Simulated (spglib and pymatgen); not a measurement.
Simulated powder pattern, Fe Kα, λ = 1.93735 Å (kinematic, ideal powder, no thermal factors, no anomalous dispersion; the 14 strongest lines at most, above 1 %, up to 2θ = 90°):

| 2θ (°) | I/Imax (%) |
|---|---|
| 23.54 | 1.3 |
| 30.79 | 5.6 |
| 39.12 | 99 |
| 41.38 | 9.4 |
| 48.15 | 100 |
| 52.45 | 81 |
| 58.25 | 18 |
| 64.13 | 20 |
| 73.95 | 33 |
| 75.46 | 1.8 |
| 79.24 | 3.3 |
| 83.68 | 22 |
| 84.06 | 42 |
| 89.92 | 26 |

Problem. Pick the candidate that matches the pattern.
A. CeSi3Rh, I4mm (No. 107), a = b = 4.2214 Å, c = 9.8281 Å, α = β = γ = 90.00°
B. DySi2Rh3, P6/mmm (No. 191), a = b = 5.4834 Å, c = 3.6491 Å, α = β = 90.00°, γ = 120.00°
C. LaSi3Rh, I4mm (No. 107), a = b = 4.2697 Å, c = 9.8693 Å, α = β = γ = 90.00°
D. Dy(SiRh)2, I4/mmm (No. 139), a = b = 4.0366 Å, c = 9.9395 Å, α = β = γ = 90.00°

Solution. B, DySi2Rh3, P6/mmm (No. 191), a = b = 5.4834 Å, c = 3.6491 Å, α = β = 90.00°, γ = 120.00°

Other candidates: LaSi3Rh, DFT-relaxed, Materials Project mp-1070124; CeSi3Rh, DFT-relaxed, Materials Project mp-1070394; Dy(SiRh)2, DFT-relaxed, Materials Project mp-2893.

The structure is the DFT-relaxed one (GGA, GGA+U or r2SCAN) of Materials Project entry mp-30621. By spglib and pymatgen, symprec 0.01 Å.
